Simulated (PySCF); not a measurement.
Gas-phase reaction: 3 Zn + 3 C2H5 ⇌ 3 ZnCH3 + C3H6 (cyclic)

Energies from PySCF, thermal terms from the rigid-rotor harmonic-oscillator model, ideal gas at 1 bar. S°(298 K) at PBE0/def2-TZVP differs from the NASA 1993 table for C2H5 (+9 J/mol/K); whether the harmonic model or the table's entry is off was not settled. † marks an energy on the PBE0/def2-TZVP geometry and frequencies; other levels use their own. MP2 and CCSD(T) freeze the core. 6-31G* has spherical d functions here. Open shells (unrestricted): C2H5 (multiplicity 2), ZnCH3 (multiplicity 2); the rest are closed-shell singlets. Zn: all electrons, no relativistic terms. ZnCH3: computed as isolated molecules; such fragments, hydroxides, amides, oligomers or adducts are transient or little studied in the gas. MP2 isn't extrapolated to the basis-set limit; its ΔH°(298 K) is -123.4 kJ in def2-SVP and -134.8 kJ in def2-TZVPP. CCSD(T) isn't extrapolated to the basis-set limit; its ΔH°(298 K) is -40.0 kJ in def2-SVP and -70.0 kJ in def2-TZVPP. The harmonic model lacks anharmonicity and excited electronic states, which grow with temperature; levels with a mode under 35 cm⁻¹ are left out. Internal rotation in C2H5 is treated as a harmonic vibration of one conformer, which makes the entropy rough.

ΔH° and ΔS° at 298 K: CCSD(T)/def2-SVP† -40 kJ, -252 J/K; CCSD(T)/def2-TZVPP† -70 kJ, -252 J/K; HF/6-31G* -10 kJ, -247 J/K; M06-2X/def2-TZVP† -99 kJ, -252 J/K; MP2/def2-TZVPP† -135 kJ, -252 J/K; PBE0/def2-SVP† -96 kJ, -252 J/K.

Task: With the heat capacities included, give log10 K (1 bar) at 500, 600, 800, 1000, 1600 K from CCSD(T)/def2-SVP†, CCSD(T)/def2-TZVPP†, HF/6-31G*, M06-2X/def2-TZVP†, MP2/def2-TZVPP†, PBE0/def2-SVP†.

Result: 
```tsv
T (K)	CCSD(T)/def2-SVP†	CCSD(T)/def2-TZVPP†	HF/6-31G*	M06-2X/def2-TZVP†	MP2/def2-TZVPP†	PBE0/def2-SVP†
500	-9.1	-5.9	-12.0	-2.9	0.8	-3.2
600	-9.8	-7.2	-12.2	-4.7	-1.6	-4.9
800	-10.8	-8.8	-12.6	-6.9	-4.6	-7.1
1000	-11.4	-9.8	-12.8	-8.3	-6.4	-8.4
1600	-12.3	-11.3	-13.2	-10.4	-9.2	-10.5
```
